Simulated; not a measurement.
# HfCuNi in the AlB2 type: lattice stability ahead of a resistivity run, part 2 of 3

The plan: relax HfCuNi in the AlB2 type, check its phonons, and, if the lattice is stable, compute its Eliashberg function and ρ(T).

DFT PBEsol, scalar-relativistic, plane waves, PAW; PAW set soft_1.

So far. Step 2 (Relaxation): The largest force is now zero by symmetry and the largest stress component 0.0099 GPa. Step 3 (Tight relaxation): The largest force is now zero by symmetry and the largest stress component 0.0057 GPa, small enough for phonons. The relaxed cell has a = 4.105, c = 2.932 Å (conventional setting).

The structure was built from a prototype and need not be the compound's stable phase.

### Step 4. Lattice stability: q 2×2×2, k 4×4×6

Before any scattering is computed, the phonons show whether the structure is a minimum.

Contents of input.yaml:

```yaml
crystal:
  lattice:
    - [4.1046111114, 0.0, 0.0]
    - [-2.0523055557, 3.5546974951, 0.0]
    - [0.0, 0.0, 2.9323879232]
  atoms:
    - { symbol: Hf, position: [0.0, 0.0, 0.0] }
    - { symbol: Cu, position: [0.3333333333, 0.6666666667, 0.5] }
    - { symbol: Ni, position: [0.6666666667, 0.3333333333, 0.5] }
kpoints:
  mp_grid: { grid: [4, 4, 6] }
hamiltonian:
  xc: pbesol
  pseudopotentials: { kind: paw, paw: { folder: soft_1 }, xc_functional: pbe }
scf:
  occupations: { method: methfessel_paxton, width: 0.2 }
output:
  eigenvalues: true
phonons:
  method: dfpt
  qmesh: [2, 2, 2]
  temperatures: { t_max: 1000, t_step: 50 }
  qpath:
    path:
      - [[0.0, 0.0, 0.0], [0.5, 0.0, 0.0], [0.33333333, 0.33333333, 0.0], [0.0, 0.0, 0.0], [0.0, 0.0, 0.5], [0.5, 0.0, 0.5], [0.33333333, 0.33333333, 0.5], [0.0, 0.0, 0.5]]
      - [[0.5, 0.0, 0.5], [0.5, 0.0, 0.0]]
      - [[0.33333333, 0.33333333, 0.5], [0.33333333, 0.33333333, 0.0]]
    npoints: 10
```

Launch:

```console
$ dft run input.yaml --threads 4 --pin off --max-ram 12288MiB --backend cpu --events-out ev --progress --plain --runs-dir out
```

Numbers of over 12 decimals in the logs are rounded to 6 here.

Output:

```text
[...]
Crystal: 3 atoms, lattice volume = 42.785 Å³
Basis set: ecut = 420 eV, 825 PW (Γ), exchange–correlation on 60×60×40 points (8 copies of the dense FFT grid, shifted against one another)
Bands: 38, of which v1, the nominal top of the filled ones, is band 32 counted from 1 (31 counted from 0)
Symmetry: 12 space group operations
k-points: 16 of 96 (time reversal used)
[...]
SCF iter   1: F=—  HF=-28009.426196 eV  |F-HF|=—  |Δ(HF+E_count)|=         —  Δρ=9.91e-1  dr2=3.54e2  ethr=3.10e-3  ⟨swp⟩=5.1  Hψ=1945  notcnv=0
[...]
SCF iter  18: F=-27993.332201 eV  HF=-27993.332201 eV  |F-HF|=7.28e-12  |Δ(HF+E_count)|=  7.28e-12  S|Δr|=    0.00e0  Δρ=1.05e-7  dr2=2.69e-12  ethr=1.00e-12  ⟨swp⟩=13.5  Hψ=3796  notcnv=0
SCF 1 converged in 18 iterations: F = -27993.332201 eV  dr2 = 2.69e-12
[...]
phonons: the bands overlap, so this run is a metal and interpolates without the dipole-dipole term. If the crystal is really an insulator or semiconductor, its LO-TO splitting is missing
NSCF: frozen V_eff on 16 k-points
[...]
DFPT response loops at q = (0, 0, 0) (fractional): preconditioner auto → Kerker (q_TF=auto, 2.910 Å⁻¹) (partly filled bands, converged f_vac=0.000); β = 1.00, the filter's whole step (`scf.mixing.beta` (0.50) is not read by the response loops under this deck's `scf.mixing.preconditioner`; to damp them name `kerker` or `kerker_dos`, under which they read `scf.mixing.beta`, and type it under 1.00, their step now; both keys bind the ground state too); Broyden in place of MSR1
[...]
SCF converged after 18 iterations
Stability not checked: this state was not tested for a lower state beside it, because cold or Methfessel-Paxton smearing, or corrected tetrahedra, fill the levels in a way that the test cannot read (fill_not_monotonic; see scf.lower_state_search)
Free energy (F): -27993.332201 eV
[...]
Internal energy: -27993.339628 eV  (E = F + TS)
E sigma→0 (E₀):  -27993.334057 eV
Entropy (-TS):   0.007427 eV (2.476 meV/atom)
Fermi energy:    18.470678 eV
[...]
--- Band table (eV; the first three rows and the last of 16) ---
  k-point 0: bands = [... 28 lower, 17.1871, 17.1871, 18.0581, 18.0581, 18.3015, 23.2502, 23.2502, 24.4631, ... 2 higher]
  k-point 1: bands = [... 28 lower, 16.9971, 16.9971, 18.8541, 18.8541, 18.9989, 21.9185, 21.9185, 24.6075, ... 2 higher]
  k-point 2: bands = [... 28 lower, 16.7745, 16.9325, 19.2499, 20.4423, 20.4423, 20.8108, 20.8108, 24.1093, ... 2 higher]
  k-point 15: bands = [... 28 lower, 16.8861, 17.6656, 18.2021, 18.2503, 18.8986, 19.5467, 22.4618, 23.8154, ... 2 higher]
--- Phonons (Γ-DFPT): 6 representative perturbations + reference (Σ response iterations 21) ---
  ASR residual: 6.737e-5 → 0.000e0 eV/Å²; symmetrization residual: 1.086e-5 eV/Å²
  ASR residual per site (eV/Å²): 2.43e-5 6.11e-5 6.74e-5
  Γ frequencies (cm⁻¹): 0.00 0.00 0.00 124.21 133.39 133.39 146.36 265.52 265.52
--- Phonons (arbitrary-q DFPT): 4 irreducible q on the 2×2×2 mesh ---
  q = [0.0000, 0.0000, 0.0000] (star 1, of the zone-centre solve; hermiticity 2.12e-6, symmetrization 1.79e-12): -0.00 -0.00 0.00 124.21 133.39 133.39 146.36 265.52 265.52
  q = [0.0000, 0.0000, -0.5000] (star 1, 6 solved perturbations in 132 linear systems a pass and spin channel, the states on 28 of 96 k-point pairs; hermiticity 7.98e-7, symmetrization 1.57e-8): 68.23 68.23 117.28 124.62 124.62 132.14 192.98 249.04 249.04
  q = [0.0000, -0.5000, 0.0000] (star 3, 9 solved perturbations on 28 of 96 k-point pairs; hermiticity 1.58e-6, symmetrization 1.67e-13): 54.85 79.87 101.81 109.26 110.18 136.40 180.25 244.02 271.23
[...]
sum rule: each row above includes the acoustic sum rule's correction from the zone centre's row sums; it moved no ω² by more than (0.56 cm⁻¹)²
  mesh force constants: q→R imaginary residual 1.41e-17; ASR residual 6.737e-5 → 0.000e0 eV/Å²; symmetrization residual 1.243e-14 eV/Å²
  interpolated dispersion: 93 rows × 9 modes
  density of states and harmonic sums: on the 18×18×22 q-mesh, interpolated from the force constants of a 2×2×2 supercell (no non-analytic term)
  largest difference from the sums on the solved wave vectors: F 1.28e-1 eV, S 1.70e-4 and C_V 4.24e-5 eV/K
  zero-point energy: 0.080161 eV/cell   skipped modes (ω ≤ 0): 117, of them read as no rigid motion or as one in doubt: 114 (2.625e-1 modes/cell left out, lowest -64.73 cm⁻¹)   left out of the sums: 2.92e-2 of the cell's modes: C_V's classical limit lies that fraction below 3 k_B per atom; for a crystal, a wire or a layer, F and S can be off by more, and a phonons.interpolated_qmesh denser along its periods is the remedy for the sampling
```

The job ended after 45 s (4 threads of Arm Neoverse V2, shared host; peak memory 0.56 GiB; 2.7 min of CPU time).

Numbers from this step:

- share of imaginary modes in the plain interpolation between solved wavevectors: 0.0284
- highest frequency, solved or plainly interpolated: 283 cm⁻¹

Solved on the 2×2×2 mesh alone; all other wavevectors are interpolated. The phonon branches at the labelled points (cm⁻¹):

```
    point  branch 1  branch 2  branch 3  branch 4  branch 5  branch 6  branch 7  branch 8  branch 9
        Γ         0         0         0       124       133       133       146       266       266
  halfway        37        48        85       120       122       142       147       258       269
        M        55        80       102       109       110       136       180       244       271
  halfway        68        88       100       104       110       132       188       235       275
        K        83        96        97       101       105       126       201       222       278
  halfway        46        55        88       119       119       140       154       254       271
        Γ         0         0         0       124       133       133       146       266       266
  halfway        49        49       103       122       129       129       165       257       257
        A        68        68       117       125       125       132       193       249       249
  halfway       -16        78       114       121       136       146       190       250       262
        L       -65        86       107       119       140       168       187       248       273
  halfway       -57        69       112       114       141       178       192       237       279
        H       -46        50       110       114       142       181       208       220       283
  halfway       -28        74       114       118       138       154       190       246       267
        A        68        68       117       125       125       132       193       249       249
jump to L       -65        86       107       119       140       168       187       248       273
  halfway        40        73       104       114       135       149       180       245       272
        M        55        80       102       109       110       136       180       244       271
jump to H       -46        50       110       114       142       181       208       220       283
  halfway        52        67       102       111       138       148       204       221       280
        K        83        96        97       101       105       126       201       222       278
```

The phonon branches as a text plot (rows in cm⁻¹):

```
    276 |   ***********              *********    ***************
    261 |****          ********    **         **
    247 |    ***    ***        **********    *************
    232 |       ** *                     *  *
    218 |         *                       **              *******
    203 |         **                      **              *******
    189 |       **             ***********  *********
    174 |     **    *         *        ******     *  *******
    160 |   **       **     **       **      **    **       *
    145 |*****        ******       *********** *  ******  ****
    131 |***  ******** **************         ****   *****    ***
    116 | *******   *****   ********************************** *
    102 |    ********        *        **          ******** ******
     87 |   *  ****  **     *        ***          ***   *      **
     73 |  *  *  * ***          *****   *    *****   *** *   ***
     58 |   *****   ****      **  *      * **   **    **** ***
     44 | ****        * *  ***            *          *    *
     29 |  *           *  *        *           *            *
     15 |**             * **
      0 |                *
    -14 |                           *                      *
    -28 |                                     *
    -43 |                                 ****      *     *
    -57 |                            *****        **
         Γ     M  K      Γ       A     L  H      A|L    M|H     K
```

Lowest modes at the softest wavevector of the mesh. The modes at q = (0.000, 0.500, 0.500) (shares of kinetic energy by element, %) (negative means imaginary):

```csv
mode,frequency (cm⁻¹),Hf %,Cu %,Ni %
1,-64.7,71,23,6
2,85.8,100,0,0
3,107.2,1,11,88
4,119.0,0,45,55
5,140.4,28,66,6
6,168.5,47,35,18
```

Displacements in mode 1 (-64.7 cm⁻¹), the largest set to 1, in the home cell:
```
Hf1 0.00 1.00 0.00
Cu2 0.00 0.00 0.95
Ni3 0.00 0.00 0.51
```

Displacements in mode 6 (168.5 cm⁻¹), the largest set to 1, in the home cell:
```
Hf1  0.00  0.00  0.69
Cu2  0.00  1.00  0.00
Ni3  0.00 -0.75  0.00
```

Among the solved wavevectors the lowest mode, translations apart, is -64.7 cm⁻¹, imaginary.

### Step 5. Phonons: q 3×3×2, k 6×6×8

An imaginary mode on so few k-points may come from the sampling, so the phonons are repeated with another q and k mesh.

input.yaml, as its differences from that of step 4:

```diff
@@ -10,3 +10,3 @@
 kpoints:
-  mp_grid: { grid: [4, 4, 6] }
+  mp_grid: { grid: [6, 6, 8] }
 hamiltonian:
@@ -20,3 +20,3 @@
   method: dfpt
-  qmesh: [2, 2, 2]
+  qmesh: [3, 3, 2]
   temperatures: { t_max: 1000, t_step: 50 }
```

Output:

```text
[...]
Crystal: 3 atoms, lattice volume = 42.785 Å³
Basis set: ecut = 420 eV, 825 PW (Γ), exchange–correlation on 60×60×40 points (8 copies of the dense FFT grid, shifted against one another)
Bands: 38, of which v1, the nominal top of the filled ones, is band 32 counted from 1 (31 counted from 0)
Symmetry: 12 space group operations
k-points: 35 of 288 (time reversal used)
[...]
SCF iter   1: F=—  HF=-28009.436680 eV  |F-HF|=—  |Δ(HF+E_count)|=         —  Δρ=9.88e-1  dr2=3.51e2  ethr=3.10e-3  ⟨swp⟩=5.1  Hψ=4292  notcnv=0
[...]
SCF iter  17: F=-27993.302013 eV  HF=-27993.302013 eV  |F-HF|=7.28e-12  |Δ(HF+E_count)|=  1.82e-11  S|Δr|=    0.00e0  Δρ=1.34e-7  dr2=6.08e-12  ethr=1.00e-12  ⟨swp⟩=14.0  Hψ=8736  notcnv=0
SCF 1 converged in 17 iterations: F = -27993.302013 eV  dr2 = 6.08e-12
[...]
SCF converged after 17 iterations
[...]
Free energy (F): -27993.302013 eV
[...]
Internal energy: -27993.305431 eV  (E = F + TS)
E sigma→0 (E₀):  -27993.302867 eV
Entropy (-TS):   0.003418 eV (1.139 meV/atom)
Fermi energy:    18.464162 eV
[...]
--- Band table (eV; the first three rows and the last of 35) ---
  k-point 0: bands = [... 28 lower, 17.1502, 17.1502, 18.0567, 18.0567, 18.3105, 23.2667, 23.2667, 24.4452, ... 2 higher]
  k-point 1: bands = [... 28 lower, 17.0277, 17.0277, 18.5368, 18.5368, 18.7193, 22.3416, 22.3416, 24.5270, ... 2 higher]
  k-point 2: bands = [... 28 lower, 16.8512, 16.8512, 19.5227, 19.6062, 19.6062, 21.2499, 21.2499, 23.7394, ... 2 higher]
  k-point 34: bands = [... 28 lower, 16.8705, 17.5586, 18.1681, 18.4423, 18.5044, 19.8274, 22.5494, 24.3025, ... 2 higher]
[...]
ASR residual: 1.025e-4 → 0.000e0 eV/Å²; symmetrization residual: 8.678e-6 eV/Å²
  ASR residual per site (eV/Å²): 2.45e-5 9.92e-5 1.03e-4
  Γ frequencies (cm⁻¹): 0.00 0.00 0.00 112.47 144.46 144.46 146.40 262.08 262.08
--- Phonons (arbitrary-q DFPT): 6 irreducible q on the 3×3×2 mesh ---
[...]
interpolated dispersion: 93 rows × 9 modes
[...]
```

Elapsed: 2.9 min, on 4 threads; peak memory 0.85 GiB; 11 min of CPU time.

Numbers from this step:

* share of imaginary modes in the plain interpolation between solved wavevectors: 0.0419
* highest frequency, solved or plainly interpolated: 287.6 cm⁻¹

Solved on the 3×3×2 mesh alone; all other wavevectors are interpolated. Phonon branches along the path, in cm⁻¹:

```csv
point,branch 1,branch 2,branch 3,branch 4,branch 5,branch 6,branch 7,branch 8,branch 9
Γ,0,0,0,112,144,144,146,262,262
halfway,32,41,85,112,134,140,149,257,269
M,66,82,88,105,115,130,178,248,275
halfway,70,82,89,105,113,128,187,236,283
K,74,75,102,103,112,123,202,221,288
halfway,41,50,88,112,130,138,155,252,274
Γ,0,0,0,112,144,144,146,262,262
halfway,54,54,94,109,138,138,155,260,260
A,79,79,103,126,129,129,169,257,257
halfway,-29,82,103,121,133,142,185,254,268
L,-77,78,103,117,142,164,180,251,276
halfway,-72,53,101,107,141,174,191,240,282
H,-62,-23,91,108,139,178,216,218,286
halfway,-41,74,105,113,142,143,189,251,272
A,79,79,103,126,129,129,169,257,257
jump to L,-77,78,103,117,142,164,180,251,276
halfway,-24,73,102,116,134,144,176,249,276
M,66,82,88,105,115,130,178,248,275
jump to H,-62,-23,91,108,139,178,216,218,286
halfway,18,47,101,106,134,147,209,219,286
K,74,75,102,103,112,123,202,221,288
```

The phonon branches as a text plot (rows in cm⁻¹):

```
    280 |    **********              *********    ***************
    265 |****          ********** ***         ****
    250 |   ****     **          ********    *************
    234 |       **  *                    *  *
    219 |         **                      **              *******
    204 |         **                       **               *****
    189 |       **                  *** **   ***
    174 |     **    *           ****   ******   ************
    158 |   **       **     ****      **     *    ***       *
    143 |****         ********     *************  *****   ** *
    128 |   ***********       *******          ***   *****  *****
    113 |**********************      ***********  ***************
     98 |   ** *****         * ********* **** ********** ********
     82 |     *********     *   ********       ******   **
     67 |  * ********* *      **  *     *    ** **   *****    ***
     52 |   **       ** *    *                         *     **
     37 | ***         *    **      *     *  *         *     *
     22 |* *           ** **                               * *
      6 |**             ***                *   *
     -9 |
    -24 |                           *     *          *    *
    -39 |                                     *            **
    -54 |                                    *      *     *
    -70 |                            ********     **
         Γ     M  K      Γ       A     L  H      A|L    M|H     K
```

Lowest modes at the softest wavevector of the mesh. Modes at q = (-0.333, -0.333, 0.500), with each element's share of the kinetic energy (negative means imaginary):

```
mode  frequency (cm⁻¹)  Hf %  Cu %  Ni %
   1             -61.8    67    33     0
   2             -22.6    76     0    24
   3              90.7     1    48    50
   4             108.0    24     0    76
   5             138.8    33    67     0
   6             178.3    95     0     5
```

Displacements in mode 1 (-61.8 cm⁻¹), the largest set to 1, in the home cell (x, y, z of the real part, then of the imaginary part):
```
Hf1 0.00 0.60 0.00 0.60 0.00 0.00
Cu2 0.00 0.00 1.00 0.00 0.00 0.00
Ni3 0.00 0.00 0.00 0.00 0.00 0.00
```

Displacements in mode 2 (-22.6 cm⁻¹), the largest set to 1, in the home cell (x, y, z of the real part, then of the imaginary part):
```
Hf1  0.62  0.36  0.00 -0.36  0.62  0.00
Cu2  0.00  0.00  0.00  0.00  0.00  0.00
Ni3  0.00  0.00  1.00  0.00  0.00  0.00
```

The modes has structure finer than the step of the table below, so its rows give means over 20 cm⁻¹, whole bins alone (the curve runs from -86 to 306 cm⁻¹). Peaks (cm⁻¹: height): Cu 64.5: 0.00605, 111.4: 0.0237, 138.5: 0.0430, 252.0: 0.0266, 276.6: 0.0287; Hf -63.8: 0.00644, 67.0: 0.0379, 89.2: 0.0170, 138.5: 0.0303; Ni 104.0: 0.0645, 178.0: 0.0141, 252.0: 0.0207, 276.6: 0.0245.

Phonopy on the run's constants, 15x15x19 mesh, Gaussian sigma 2.8 cm⁻¹. The modes by wavenumber; means over each step; values in 1/cm⁻¹/cell:

```csv
wavenumber (cm⁻¹),Cu,Hf,Ni
-60,0.00200,0.00542,6.7e-4
-40,0.00123,0.00359,4.7e-4
-20,7.2e-4,0.00230,3.3e-4
0,2.4e-4,7.5e-4,1.2e-4
20,0.00114,0.00383,9.7e-4
40,0.00378,0.0135,0.00324
60,0.00525,0.0287,0.00475
80,0.00172,0.0198,0.00241
100,0.0122,0.0115,0.0337
120,0.0213,0.0145,0.0244
140,0.0292,0.0220,0.0130
160,0.00619,0.0106,0.00633
180,0.00698,0.00963,0.0113
200,0.00239,0.00132,0.00480
220,0.00229,1.2e-4,0.00105
240,0.0140,6.2e-4,0.0100
260,0.0197,3.8e-4,0.0157
280,0.0191,4.1e-4,0.0165
```

No LO-TO term; unit eigenvectors of the mass-weighted matrix. The modes at Γ (shares of kinetic energy by element, %):

```
mode  frequency (cm⁻¹)  symmetry  Hf %  Cu %  Ni %
   1               0.0   unnamed    59    21    20
   2               0.0   unnamed    59    21    20
   3               0.0   unnamed    59    21    20
   4             112.5      A2''     3    28    69
   5             144.5        E'    40    24    36
   6             144.5        E'    40    24    36
   7             146.4      A2''    38    50    11
   8             262.1        E'     0    55    44
   9             262.1        E'     0    55    44
```

Displacements in mode 4 (112.5 cm⁻¹), the largest set to 1:
```
Hf1  0.00  0.00 -0.11
Cu2  0.00  0.00 -0.62
Ni3  0.00  0.00  1.00
```

Displacements in mode 5 (144.5 cm⁻¹), the largest set to 1:
```
Hf1  0.00  0.61  0.00
Cu2  0.00 -0.78  0.00
Ni3  0.00 -1.00  0.00
```

Among the solved wavevectors the lowest mode, translations apart, is -61.8 cm⁻¹, imaginary.

(Continued in part 3 of 3.)

[Logs are printed without paths, hosts, clocks, repeated set-up lines and the standing remarks that a program may print on its own settings, such as how far it seeks lower states.]

[Hosts, paths, dates, database ids (printed as entryN), source tags and the programs' standing remarks are cut or masked in the printed files.]
